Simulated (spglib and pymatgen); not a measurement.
Simulated powder pattern, Cu Kα, λ = 1.54184 Å (kinematic, ideal powder, no thermal factors, no anomalous dispersion; the 14 strongest lines at most, above 1 %, up to 2θ = 90°):

| 2θ (°) | I/Imax (%) |
|---|---|
| 16.08 | 48 |
| 16.24 | 100 |
| 18.93 | 24 |
| 30.75 | 24 |
| 32.14 | 47 |
| 32.39 | 47 |
| 32.43 | 42 |
| 32.81 | 20 |
| 38.39 | 21 |
| 39.63 | 65 |
| 39.83 | 32 |
| 49.93 | 19 |
| 53.28 | 32 |
| 53.56 | 15 |

**Question.** Which structure gives this pattern?
A. CuH6(SeO4)2, P2₁/c (No. 14), a = 6.4056 Å, b = 6.3337 Å, c = 9.1894 Å, α = γ = 90.00°, β = 91.26°
B. CuAs4H10O16, P-1 (No. 2), a = 5.4720 Å, b = 7.7151 Å, c = 8.6247 Å, α = 107.78°, β = 98.55°, γ = 92.94°
C. Cu2H3ClO3, P2₁/c (No. 14), a = 6.1799 Å, b = 6.8435 Å, c = 10.1489 Å, α = γ = 90.00°, β = 116.88°
D. SnH4(ClO)2, P2₁/c (No. 14), a = 9.2493 Å, b = 7.2235 Å, c = 8.9984 Å, α = γ = 90.00°, β = 114.21°

**Answer.** C, Cu2H3ClO3, P2₁/c (No. 14), a = 6.1799 Å, b = 6.8435 Å, c = 10.1489 Å, α = γ = 90.00°, β = 116.88°

Other candidates: SnH4(ClO)2, DFT-relaxed, Materials Project mp-721686; CuAs4H10O16, DFT-relaxed, Materials Project mp-541087; CuH6(SeO4)2, DFT-relaxed, Materials Project mp-733650.

Coordinates from mp-1181662 of the Materials Project (computed, not measured). Worked out with spglib and pymatgen to 0.01 Å.
